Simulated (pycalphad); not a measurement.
# Freezing of Al-Zn-Sn alloys with rising Zn

Computed with pycalphad from the COST 507 light-alloy database (1999), at 1 atm. These are 1990s assessments: newer ones move some temperatures and phases. Phase fractions are per mole of atoms.

Scheil-Gulliver runs (no diffusion in the solid, steps of 2 K) beside full equilibrium.

```csv
alloy,liquidus (°C),"Scheil, half solid (°C)","Scheil, 80 % solid (°C)","Scheil, invariant end (°C)",liquid left at that end,equilibrium solidus (°C)
Al-0.5704Zn-23.93Sn (wt.%),625,606,585,197,0.01,227
Al-1.739Zn-23.76Sn (wt.%),623,603,579,197,0.03,223
Al-2.297Zn-23.69Sn (wt.%),622,602,576,197,0.04,221
Al-6.711Zn-23.06Sn (wt.%),615,591,552,197,0.08,206
```
